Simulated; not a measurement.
# CaSiS3 (built on the sites of a database entry of CaSnO3): following an unstable mode, part 3 of 3

Aim: this structure of CaSiS3 (built on the sites of a database entry of CaSnO3) is to be tested for unstable modes, and one is followed downhill.

DFT LDA, scalar-relativistic, plane waves, PAW.

So far. Step 5 (Energy along the mode, all amplitudes (two of the runs …): The lowest of the steps tried is the last one, at 0.6 Å, 277 meV/atom below the parent; the bottom of the well need not coincide with a step. Step 7 (The new phase in its own primitive cell): The largest force component left is 0.13 meV/Å and the pressure is 0.000 GPa, within the tolerances set. The cell now holds 34.63 Å³/atom. The relaxed cell has a = 7.237, c = 11.453 Å (conventional setting).

The structure was built from a prototype and need not be the compound's stable phase.

### Step 8. Modes of the new phase, occupations fixed

A relaxed structure may still be a saddle point, so its zone-centre modes are computed. The response to a homogeneous field gives the Born charges and the dielectric tensor, and its change with displacement the Raman tensors.

Input file input.yaml:

```yaml
crystal:
  lattice:
    - [3.6185793605, 2.0891877678, 3.8176066707]
    - [-3.6185793605, 2.0891877678, 3.8176066707]
    - [0.0, -4.1783755357, 3.8176066706]
  atoms:
    - { symbol: Ca, position: [0.4731234986, 0.4731234986, 0.4731234986] }
    - { symbol: Si, position: [0.2240064989, 0.2240064989, 0.2240064989] }
    - { symbol: S, position: [0.4268610607, 0.4268610607, 0.9574109473] }
    - { symbol: S, position: [0.9574109473, 0.4268610607, 0.4268610607] }
    - { symbol: S, position: [0.4268610607, 0.9574109473, 0.4268610607] }
kpoints:
  mp_grid: { grid: [6, 6, 6] }
hamiltonian:
  xc: lda
scf:
  occupations: { method: fixed }
output:
  eigenvalues: true
phonons:
  method: dfpt
  dielectric: true
  rigid_motions: translations
  raman: true
```

The run is started by

```
$ dft run input.yaml --threads 4 --pin off --max-ram 7168MiB --backend cpu --events-out ev --progress --plain --runs-dir out
```

Numbers of over 12 decimals in the logs are rounded to 6 here.

What it wrote:

```text
[...]
Crystal: 5 atoms, lattice volume = 173.164 Å³
Basis set: ecut = 420 eV, 3403 PW (Γ), exchange–correlation on 80×80×80 points (8 copies of the dense FFT grid, shifted against one another)
Bands: 21, of which v1, the nominal top of the filled ones, is band 16 counted from 1 (15 counted from 0)
Symmetry: 6 space group operations
k-points: 112 of 216 (irreducible under 1 space group operation, time reversal used)
[...]
SCF iter   1: F=—  HF=-4993.756563 eV  |F-HF|=—  |Δ(HF+E_count)|=         —  Δρ=4.31e-3  dr2=4.49e-2  ethr=1.77e-3  ⟨swp⟩=5.9  Hψ=11630  notcnv=0  defer=332
[...]
SCF iter  10: F=-4993.747521 eV  HF=-4993.747521 eV  |F-HF|=4.27e-11  |Δ(HF+E_count)|=  5.08e-10  Δρ=1.06e-7  dr2=2.52e-11  ethr=1.00e-12  ⟨swp⟩=16.7  Hψ=20545  notcnv=0
SCF 1 converged in 10 iterations: F = -4993.747521 eV  dr2 = 2.52e-11
[...]
NSCF: frozen V_eff on 6 k-points
DFPT response loops at Γ: preconditioner auto → none (the input reference at scf.mixing.eps_inf says where Resta's filter doesn't serve); β = 0.50; Broyden in place of MSR1
── the response to a field inside a basis, on 6×6×6 k-points: an SCF that follows is theirs, and a resumed run solves both again ──
Bands: 17, of which v1, the nominal top of the filled ones, is band 16 counted from 1 (15 counted from 0)
k-points: 28 of 216 (time reversal used)
[...]
Eigensolver: Dense (28 Hₖ)
SCF iter   1: F=—  HF=-4993.742893 eV  |F-HF|=—  |Δ(HF+E_count)|=         —  Δρ=5.26e-5  dr2=8.69e-7  ethr=1.00e-1
[...]
SCF iter   5: F=-4993.742894 eV  HF=-4993.742894 eV  |F-HF|=2.91e-11  |Δ(HF+E_count)|=  1.67e-10  Δρ=9.99e-8  dr2=4.48e-11  ethr=1.39e-12
SCF 1 converged in 5 iterations: F = -4993.742894 eV  dr2 = 4.48e-11
[...]
SCF converged after 10 iterations
Free energy (F): -4993.747521 eV
[...]
Internal energy: -4993.747521 eV  (E = F + TS)
E sigma→0 (E₀):  -4993.747521 eV
Fermi energy:    1.329499 eV
[...]
--- Band table (eV; the first three rows and the last of 112) ---
  k-point 0: bands = [... 12 lower, -0.8420, 0.1885, 0.1885, 1.1148, 2.3820, 3.7511, 4.7847, 4.7955, ... 1 higher]
  k-point 1: bands = [... 12 lower, -0.8262, 0.0214, 0.1409, 0.9915, 2.4873, 3.8064, 4.7680, 5.0332, ... 1 higher]
  k-point 2: bands = [... 12 lower, -0.8051, -0.2296, 0.0143, 0.7943, 2.6420, 4.0756, 4.8585, 5.2670, ... 1 higher]
  k-point 111: bands = [... 12 lower, -0.6473, -0.0739, -0.0739, 1.3295, 2.1604, 4.7839, 5.5846, 5.5846, ... 1 higher]
--- Phonons (Γ-DFPT): 7 representative perturbations + reference, on 112 of 216 k-points (Σ response iterations 21) ---
  k mesh reduced under 1 symmetry operation, with k and −k counted as one. Each operation leaves every solved perturbation unchanged. A smaller set is not considered because the run solves the response to a homogeneous field
  ASR residual: 4.259e-5 → 0.000e0 eV/Å²; symmetrization residual: 2.828e-6 eV/Å²
  ASR residual per site (eV/Å²): 3.83e-5 7.57e-6 4.26e-5 4.11e-5 4.11e-5
[...]
ε∞ (high-frequency dielectric tensor):
        3.785468     0.000000    -0.000000
        0.000000     3.785468     0.000000
       -0.000000     0.000000     2.847138
  softest optical mode at Γ: -67.64 cm⁻¹; the repairs (sum rule, projections) moved no ω² at Γ by more than (0.92 cm⁻¹)²
  Born effective charges Z* (e; rows j = field, columns β = displacement):
    site 0:
         2.38925    0.00000   -0.00000
        -0.00000    2.38925   -0.00000
        -0.00000   -0.00000    2.57828
    site 1:
         2.83197   -0.00000    0.00000
        -0.00000    2.83197    0.00000
         0.00000    0.00000    0.11307
    site 2:
        -0.62137   -0.00000    0.00000
        -0.00000   -2.85945    0.19742
         0.00000    0.41569   -0.89712
    site 3:
        -2.29993   -0.96912   -0.17097
        -0.96912   -1.18089   -0.09871
        -0.36000   -0.20784   -0.89712
    site 4:
        -2.29993    0.96912    0.17097
         0.96912   -1.18089   -0.09871
         0.36000   -0.20784   -0.89712
  Z* charge neutrality: 1.158e-3 e pre-enforcement
  solved inside a basis spanned on kpoints, on 6×6×6 k-points: ε∞ is read to err by 9.8e-3, Z* by 1.1e-2 e (field_mesh: kpoints solves on kpoints); Z* is corrected for what the basis lacks
  Raman tensors (in the event stream and the table raman_tensors.tsv): an entry may err by 6.0e-1 Å², one of the second-order susceptibility by 4.0e-1 pm/V (basis, points and sum rule); their sum over the sites missed zero by 1.152e-4 Å² ahead of its enforcement
  optical modes at Γ without the LO–TO term, one row a degenerate level:
      ω (cm⁻¹)  modes    IR ((D/Å)²/amu)  static Raman (Å⁴/amu)  depolarisation
        -67.64      1             0.0000                 0.0000               —
         44.46      2             0.7624                25.8804           0.750
        143.80      2             3.9189                 5.1088           0.750
        229.81      2             4.4061               163.9702           0.750
        233.91      1             5.4086                25.3934           0.487
        309.67      1             0.1495                36.6142           0.158
        484.21      1             0.3895              1136.5382           0.066
        619.94      2            29.2303               563.2451           0.750
  optical modes at Γ + LO–TO along q̂ = [1.0000, 0.0000, 0.0000]:
      ω (cm⁻¹)  modes    IR ((D/Å)²/amu)  static Raman (Å⁴/amu)  depolarisation
        -67.64      1             0.0000                 0.0000               —
         44.46      1             0.3812                12.9402           0.750
         52.35      1             0.1431                23.8296           0.750
        143.80      1             1.9595                 2.5544           0.750
        159.47      1             1.0439                 8.2227           0.750
        229.81      1             2.2031                81.9851           0.750
        233.91      1             5.4086                25.3934           0.487
        245.45      1             2.2831                31.9055           0.750
        309.67      1             0.1495                36.6142           0.158
        484.21      1             0.3895              1136.5382           0.066
        619.94      1            14.6151               281.6225           0.750
        658.57      1            15.6888               153.8587           0.750
  optical modes at Γ + LO–TO along q̂ = [0.0000, 1.0000, 0.0000]:
      ω (cm⁻¹)  modes    IR ((D/Å)²/amu)  static Raman (Å⁴/amu)  depolarisation
        -67.64      1             0.0000                 0.0000               —
         44.46      1             0.3812                12.9402           0.750
         52.35      1             0.1431                23.8296           0.750
        143.80      1             1.9595                 2.5544           0.750
        159.47      1             1.0439                 8.2227           0.750
        229.81      1             2.2031                81.9851           0.750
        233.91      1             5.4086                25.3934           0.487
        245.45      1             2.2831                31.9055           0.750
        309.67      1             0.1495                36.6142           0.158
        484.21      1             0.3895              1136.5382           0.066
        619.94      1            14.6151               281.6225           0.750
        658.57      1            15.6888               153.8587           0.750
  optical modes at Γ + LO–TO along q̂ = [0.0000, 0.0000, 1.0000]:
      ω (cm⁻¹)  modes    IR ((D/Å)²/amu)  static Raman (Å⁴/amu)  depolarisation
        -67.64      1             0.0000                 0.0000               —
         44.46      2             0.7624                25.8804           0.750
        143.80      2             3.9189                 5.1088           0.750
        229.81      2             4.4061               163.9702           0.750
        277.67      1             4.7581                62.6240           0.019
        311.92      1             0.6718                72.6738           0.074
        486.21      1             0.5178              1015.6961           0.070
        619.94      2            29.2303               563.2451           0.750
```

The job ended after 3.5 min (4 threads of Arm Neoverse V2, shared host; peak memory 1.9 GiB).

This step gave:

```yaml
sum_rule_residual_before_enforcement: 4.26e-5 eV/Å²
miss_of_the_charge_sum_rule: 0.001158 e
estimated_error_of_the_dielectric_tensor: 0.009780
estimated_error_of_the_born_charges: 0.01113 e
point_group: 3m
highest_optical_mode_at_the_zone_centre_no_lo_to_term: 619.9 cm⁻¹
lowest_optical_zone_centre_mode: -67.64 cm⁻¹
mean_high_frequency_dielectric_constant: 3.473
largest_born_charge_third_of_the_trace: 2.452 e
top_of_the_zone_centre_spectrum_with_the_field: 658.6 cm⁻¹
```

Patterns of degenerate modes are one choice out of their space. Modes at Γ, with each element's share of the kinetic energy (negative means imaginary):

```csv
mode,frequency (cm⁻¹),symmetry,Ca %,Si %,S %
1,-67.6,A2,0,0,100
2,0.0,acoustic,24,17,59
3,0.0,acoustic,24,17,59
4,0.0,acoustic,24,17,59
5,44.5,E,26,4,70
6,44.5,E,26,4,70
7,143.8,E,22,3,75
8,143.8,E,22,3,75
9,229.8,E,28,14,58
10,229.8,E,28,14,58
11,233.9,A1,70,0,30
12,309.7,A1,4,68,29
13,484.2,A1,2,15,83
14,619.9,E,0,61,38
15,619.9,E,0,62,38
```

Displacements in mode 1 (-67.6 cm⁻¹), the largest set to 1:
```
Ca1  0.00  0.00  0.00
Si2  0.00  0.00  0.00
S3   1.00  0.00  0.00
S4  -0.50  0.87  0.00
S5  -0.50 -0.87  0.00
```

Displacements in mode 13 (484.2 cm⁻¹), the largest set to 1:
```
Ca1  0.00  0.00  0.24
Si2  0.00  0.00 -0.80
S3   0.00  1.00  0.13
S4  -0.87 -0.50  0.13
S5   0.87 -0.50  0.13
```

Optical modes at the zone centre, without and with the macroscopic field of the longitudinal modes; each column is sorted by frequency, so a row need not hold one and the same mode. Modes with and without the field, by row:

```csv
rank among optical modes,no field (cm⁻¹),"q along (1, 0, 0) (cm⁻¹)","q along (0, 0, 1) (cm⁻¹)"
1,-67.6,-67.6,-67.6
2,44.5,44.5,44.5
3,44.5,52.4,44.5
4,143.8,143.8,143.8
5,143.8,159.5,143.8
6,229.8,229.8,229.8
7,229.8,233.9,229.8
8,233.9,245.4,277.7
9,309.7,309.7,311.9
10,484.2,484.2,486.2
11,619.9,619.9,619.9
12,619.9,658.6,619.9
```

Born charge (rows field, columns displacement) (e), principal values of the symmetric part by kind of site:

```csv
atom,atoms with these values,low,middle,high,mean
Ca1,1,2.39,2.39,2.58,2.45
Si2,1,0.11,2.83,2.83,1.93
S3,3,-2.91,-0.85,-0.62,-1.46
```

In full for S3:

```
-0.62  0.00  0.00
 0.00 -2.86  0.20
 0.00  0.42 -0.90
```

High-frequency dielectric tensor:

```
3.79 0.00 0.00
0.00 3.79 0.00
0.00 0.00 2.85
```

Transverse modes; imaginary modes are left out. Infrared lines, with heights relative to the strongest:

```csv
position (cm⁻¹),label,relative intensity
44,E,2.6
144,E,13
230,E,15
234,A1,19
310,A1,0.5
484,A1,1.3
620,E,100
```

Activity x (w_L - w)^4 (n + 1)/w, 532 nm, 300 K; imaginary modes are left out; the tensors are static ones, while 532 nm light lies above the computed direct gap, where resonance would change the heights; modes without the macroscopic field alone. Lines of the Raman spectrum (strongest = 100):

```csv
position (cm⁻¹),label,relative intensity
44,E,100
144,E,2.3
230,E,34
234,A1,5.1
310,A1,4.8
484,A1,78
620,E,28
```

Before it was imposed, the acoustic sum rule was missed by 4.3e-5 eV/Å² and the charge sum rule by 0.0012 e. Small misses are needed for a sound result but don't prove that mesh and cutoff are converged. The lowest optical mode is imaginary, 67.6i cm⁻¹, so the energy falls along it.

### Step 9. Outcome

| Quantity | Value |
| --- | --- |
| unstable mode of the parent | q = (0, 0, 0), 239i cm⁻¹ |
| depth at the lowest point sampled | 277 meV/atom |
| largest atomic shift at that point | 0.6 Å |
| space group reached (within 0.01 Å) | R3m |
| energy gained over the parent (first relaxation, on the mesh of the frozen mode) | 1196 meV/atom |
| volume per atom, phase reached | 34.6 Å³ |
| gap on the k-mesh, phase reached | 0.831 eV |
| lowest optical zone-centre mode, phase reached | -67.6 cm⁻¹ |
| highest optical mode at the zone centre (no LO-TO term), phase reached | 620 cm⁻¹ |

**Reading.** Along this mode the structure falls into R3m, 1196 meV/atom below the parent. At the parent's cell the well is 277.0 meV/atom deep on the steps tried, with its lowest point at a shift of 0.6 Å. That is the last step tried, so the steps alone don't bracket the bottom of the well. Relaxing atoms and cell changes the gain by +918.83 meV/atom against the lowest step (energies at zero smearing). Most of the total comes from this relaxation. The new phase still has an imaginary mode at the zone centre of its cell, so it is a saddle point on the way to a lower structure. Of the 6 patterns followed to their end from this parent, this one ends 265 meV/atom above the lowest, Imma. Each path keeps the symmetry of its pattern, so a lower phase may lie along a pattern not tried. With no gap, or one that is small against the smearing, the frequencies hang on the k mesh and the smearing, most of all near Kohn anomalies. A phonon run warned that its eigensolver left some bands unconverged in a pass. The starting cell was built on a prototype and not taken from a measurement, so the phase need not exist.

[Logs are printed without paths, hosts, clocks, repeated set-up lines and the standing remarks that a program may print on its own settings, such as how far it seeks lower states.]

[Hosts, paths, dates, database ids (printed as entryN), source tags and the programs' standing remarks are cut or masked in the printed files.]
